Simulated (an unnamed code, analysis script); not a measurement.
# Calculated records

```
! title: FeP: non-collinear orders
! method: PBEsol, PAW set soft_1 (files made for PBE); spinors, patterns of moment directions started one by one (and 2 further levels or steps)
! program: the unnamed code and analysis script 1
! settings of one run: cutoff 420 eV, 12×8×7 k-mesh, Fermi-Dirac occupations, smearing width 0.05 eV, patterns started 6
! notes: Without spin–orbit coupling only the angles between moments count. Only the listed patterns were tried. Computed site moments are spin alone, inside a sphere; measured ones hold the orbital part and are lowered by fluctuations. The measured moment belongs to a modulated order, which these cells can’t hold. In doubt: the program’s search for lower states was switched off, so a lower magnetic state than those reached may exist.
! lowest state found: antiferromagnetic
! mean cosine between nearest magnetic neighbours there: -1.0
! net moment of the lowest state: 1.0e-4 μB a cell
! mean moment in the lowest state: 0.681 μB
CELL_PARAMETERS angstrom
0.00000 -3.09300 0.00000
-5.18700 0.00000 0.00000
0.00000 0.00000 -5.79300
ATOMIC_POSITIONS crystal
Fe 0.25000 0.00500 0.80000
Fe 0.75000 0.99500 0.20000
Fe 0.75000 0.49500 0.30000
Fe 0.25000 0.50500 0.70000
P 0.25000 0.19000 0.43000
P 0.75000 0.81000 0.57000
P 0.75000 0.31000 0.93000
P 0.25000 0.69000 0.07000
```

Measured cost of this study's runs, whether or not they are used above (unnamed code, FeP, 8 atoms, cutoff 420 eV), on shared hosts:

| run | level | k-mesh | hardware | runs | wall time |
| --- | --- | --- | --- | --- | --- |
| SCF | PBEsol, spin-polarised | 8×6×4 | 2 threads of Arm Neoverse V1 | 1 | 43 s |
| SCF, from a saved state | PBEsol, spin-polarised | 12×8×7 | 4 threads of Arm Neoverse V1 | 1 | 21 s |
| SCF | PBEsol, noncollinear | 12×8×7 | 2 threads of Arm Neoverse V1 | 6 | 3.6 to 44 min each |

Each time is that of one step. Some steps read the files of earlier runs, which need not all be listed here.

[Logs and program files are shortened in this print: banners, set-up blocks, solver, clock and traceback lines can be left out without a mark of their own.]

[Logs are printed without paths, hosts, clocks, repeated set-up lines and the standing remarks that a program may print on its own settings, such as how far it seeks lower states.]

[Hosts, paths, dates, database ids (printed as entryN), source tags and the programs' standing remarks are cut or masked in the printed files.]
